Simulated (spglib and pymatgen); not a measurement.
```yaml
crystal:
  lattice:
    - [4.84593, 0.00000, 0.00000]
    - [0.00000, 4.84593, 0.00000]
    - [0.00000, 0.00000, 4.84593]
  atoms:
    - { symbol: Ca, position: [0.50000, 0.00000, 0.50000] }
    - { symbol: Ca, position: [0.00000, 0.50000, 0.50000] }
    - { symbol: Ca, position: [0.50000, 0.50000, 0.00000] }
    - { symbol: Pb, position: [0.00000, 0.00000, 0.00000] }
    - { symbol: O, position: [0.50000, 0.50000, 0.50000] }
```

Problem. Convert this structure to an XYZ file.

Solution. 
```xyz
5
Lattice="4.8459 0.0000 0.0000 0.0000 4.8459 0.0000 0.0000 0.0000 4.8459" Properties=species:S:1:pos:R:3 pbc="T T T"
Ca     2.4230     0.0000     2.4230
Ca     0.0000     2.4230     2.4230
Ca     2.4230     2.4230     0.0000
Pb     0.0000     0.0000     0.0000
O      2.4230     2.4230     2.4230
```

The structure is the DFT-relaxed one (GGA, GGA+U or r2SCAN) of Materials Project entry mp-20273. Worked out with spglib and pymatgen to 0.01 Å.
